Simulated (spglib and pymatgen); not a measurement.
Film: Nb3SnH, Ama2 (No. 40), a = 5.3733 Å, b = 7.6408 Å, c = 7.6099 Å, α = β = γ = 90.00°.

Substrate: AlN, P6₃mc (No. 186), a = b = 3.1286 Å, c = 5.0170 Å, α = β = 90.00°, γ = 120.00°; face (110).

**Question.** How well do low-index faces of Nb3SnH match AlN (110)? Give a small common cell within about 3 % in length and 1 % in angle.

**Answer.** One answer among several that fit: lattice matching after Zur and McGill, cells up to 250 Å², about 3 % in length and 1 % in angle, strain as put on the film; geometry alone, chemistry at the interface ignored.

```tsv
film face	film meshes	substrate meshes	area (Å²)	side 1 (Å)	side 2 (Å)	angle (°)	strain 1 (%)	strain 2 (%)
(100)	none	–	–	–	–	–	–	–
(010)	2	3	81.6	5.42	15.05	90.0	+0.8	-1.1
(001)	2	3	81.6	5.42	15.05	90.0	+0.8	-1.5
(110)	none	–	–	–	–	–	–	–
```

AlN: Coordinates from mp-661 of the Materials Project (computed, not measured).

Coordinates from mp-1220590 of the Materials Project (computed, not measured). Worked out with spglib and pymatgen to 0.01 Å.
